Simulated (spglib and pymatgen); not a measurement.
Space group Pm (No. 6); a = 5.318 Å, b = 3.092 Å, c = 5.990 Å, α = γ = 90.00°, β = 90.15°

```csv
atom,site,symmetry,x,y,z
Cr,1a,m,0.0081,0.0000,0.1953
Cr,1b,m,0.4942,0.5000,0.7103
Cr,1b,m,0.9951,0.5000,0.7972
Ni,1a,m,0.5059,0.0000,0.3029
P,1a,m,0.6981,0.0000,0.9333
P,1a,m,0.1870,0.0000,0.5599
P,1b,m,0.3045,0.5000,0.0705
P,1b,m,0.8070,0.5000,0.4307
```

Question: Decompose the zone-centre vibrations into irreducible representations and say which are IR or Raman active.

Answer: Point group m, 8 atoms in the primitive cell, 24 modes. Γ = 16A' + 8A''. Acoustic: 2A' + A''. IR active: 14A' + 7A''. Raman active: 14A' + 7A''. Silent: none. (Labels as in phonopy's character tables, standard setting.)

Coordinates from mp-1226323 of the Materials Project (computed, not measured). Analysis: spglib and pymatgen, 0.01 Å.
